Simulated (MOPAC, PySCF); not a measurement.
[Zr(OH)4], neutral singlet in the gas phase. 

Cartesian coordinates (Å):
```xyz
9

Zr    -0.3465    -0.0109     0.1290
O     -1.8766     0.3383    -1.0112
H     -2.6395     0.5184    -1.5746
O     -0.3052    -1.8936     0.5931
H     -0.2844    -2.8307     0.8241
O     -0.4869     1.0540     1.7443
H     -0.5490     1.5831     2.5495
O      1.2852     0.4559    -0.8101
H      2.0969     0.6887    -1.2779
```
Charge 0, spin multiplicity 1.

All levels are single points at this geometry (BP86-D3(BJ)/def2-SVP); Pople sets use spherical d functions. Orbital energies aren't observables, and empty levels follow the basis.

SVWN5/6-31G* (LANL2DZ on Zr) in PySCF gives dipole (D) = 0.02.

**Question.** Estimate the dipole (D) from each of these levels: PBE-D3(BJ)/def2-TZVP in PySCF; TPSSh-D3(BJ)/def2-TZVP in PySCF; PBE/6-31G* (LANL2DZ on Zr) in PySCF; PM6 in MOPAC; PM7 in MOPAC.

**Answer.** 
```
level                                dipole (D)
-----------------------------------  ----------
PBE-D3(BJ)/def2-TZVP in PySCF              0.02
TPSSh-D3(BJ)/def2-TZVP in PySCF            0.02
PBE/6-31G* (LANL2DZ on Zr) in PySCF        0.02
PM6 in MOPAC                               0.02
PM7 in MOPAC                               0.02
```
